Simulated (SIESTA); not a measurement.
Input and output of a self-consistent single point for LuIn₃ (P1, 4 atoms in the cell) (SIESTA).

Method of the run: GGA PBEsol, numerical atomic orbitals DZP, PseudoDojo PBEsol standard norm-conserving potentials (rewritten from UPF to PSML) run with SIESTA 5.4.2.

The change in words: atoms moved at random. Reference geometry:
```yaml
crystal:
  lattice:
    - [4.57392, 0.00000, 0.00000]
    - [0.00000, 4.57392, 0.00000]
    - [0.00000, 0.00000, 4.57392]
  atoms:
    - { symbol: Lu, position: [0.00000, 0.00000, 0.00000] }
    - { symbol: In, position: [0.50000, 0.00000, 0.50000] }
    - { symbol: In, position: [0.00000, 0.50000, 0.50000] }
    - { symbol: In, position: [0.50000, 0.50000, 0.00000] }
```

Reference input (self-consistent single point, DFT, GGA PBEsol, numerical atomic orbitals DZP, PseudoDojo PBEsol standard norm-conserving potentials (rewritten from UPF to PSML)): XC.functional = GGA; XC.authors = PBEsol; potentials = PseudoDojo PBEsol standard; PAO.BasisSize = DZP; PAO.EnergyShift = 0.01 Ry; MeshCutoff = 400 Ry; kgrid.MonkhorstPack = 6 6 6; OccupationFunction = FD; ElectronicTemperature = 580.23 K; MaxSCFIterations = 150; SCF.Mixer.Method = Broyden; SCF.Mixer.Weight = 0.2. This run's input differs from it in these lines:

```diff
@@ -18,6 +18,6 @@
 %block AtomicCoordinatesAndAtomicSpecies
-     0.000000000    0.000000000    0.000000000  1
-     0.500000000    0.000000000    0.500000000  2
-     0.000000000    0.500000000    0.500000000  2
-     0.500000000    0.500000000    0.000000000  2
+    -0.000625000    0.003507000    0.000119000  1
+     0.513648000   -0.000152000    0.498676000  2
+    -0.013184000    0.503116000    0.491959000  2
+     0.500160000    0.493529000    0.009246000  2
 %endblock AtomicCoordinatesAndAtomicSpecies
```

The program printed (abridged):

```
        iscf     Eharris(eV)        E_KS(eV)     FreeEng(eV)     dDmax    Ef(eV) dHmax(eV)
   scf:    1   -12103.677649   -12113.316286   -12113.328723  1.538224 -3.131685  9.631004
   scf:    2   -12116.187370   -12114.927490   -12114.938840  0.316090 -3.285838  4.190595
   scf:    3   -12115.856134   -12115.443157   -12115.454867  0.232435 -3.411176  1.189026
   scf:    4   -12115.601712   -12115.543333   -12115.556021  0.137089 -3.498794  0.454453
   scf:    5   -12115.547833   -12115.546126   -12115.558997  0.010363 -3.494585  0.122425
   [... 3 lines left out ...]
   scf:    9   -12115.546746   -12115.546741   -12115.559568  0.000170 -3.503341  0.009208
   scf:   10   -12115.546752   -12115.546747   -12115.559570  0.000155 -3.503622  0.002464
   scf:   11   -12115.546746   -12115.546746   -12115.559570  0.000113 -3.503759  0.000217
   scf:   12   -12115.546746   -12115.546746   -12115.559570  0.000013 -3.503809  0.000158
SCF Convergence by DM+H criterion
max |DM_out - DM_in|         :     0.0000130779
max |H_out - H_in|      (eV) :     0.0001583755
SCF cycle converged after 12 iterations

Using DM_out to compute the final energy and forces

siesta: E_KS(eV) =           -12115.5467

siesta: E_KS - E_eggbox =    -12115.5467

siesta: Atomic forces (eV/Ang):
     1    0.208077   -0.129001   -0.135855
     2   -0.393598   -0.029594    0.143408
     3    0.363971    0.006313    0.244205
     4   -0.183823    0.148387   -0.251603
   Tot   -0.005372   -0.003894    0.000154
   Max    0.393598
   Res    0.217183    sqrt( Sum f_i^2 / 3N )
   Max    0.393598    constrained

Stress tensor Voigt[x,y,z,yz,xz,xy] (kbar):       27.17       26.65       27.80       -0.01       -0.83        0.05
(Free)E + p*V (eV/cell)   -12117.1846
   [... lines left out ...]
siesta: FreeEng =    -12115.559570
   [... lines left out ...]
siesta:     0.016959    0.000031   -0.000516
siesta:     0.000031    0.016636   -0.000007
siesta:    -0.000516   -0.000007    0.017351

siesta: Cell volume =         95.689810 Ang**3

siesta: Pressure (static):
siesta:                Solid            Molecule  Units
siesta:          -0.00018496         -0.00017949  Ry/Bohr**3
siesta:          -0.01698194         -0.01648021  eV/Ang**3
siesta:         -27.20807351        -26.40420917  kBar
```

The run converged in 12 iterations. Against the reference run the free energy rises by 9.2 meV/atom, the pressure goes from -2.87 to -2.72 GPa and the largest force goes from 0.000 to 0.438 eV/Å.

The starting cell comes from a database of computed structures (which also holds hypothetical and non-ambient phases and stackings), without a prior relaxation at this level. For this run, on top of that: atoms moved at random. Values carry the incompleteness of an atom-centred basis.

Cost on one core of a shared machine: roughly 3 min.
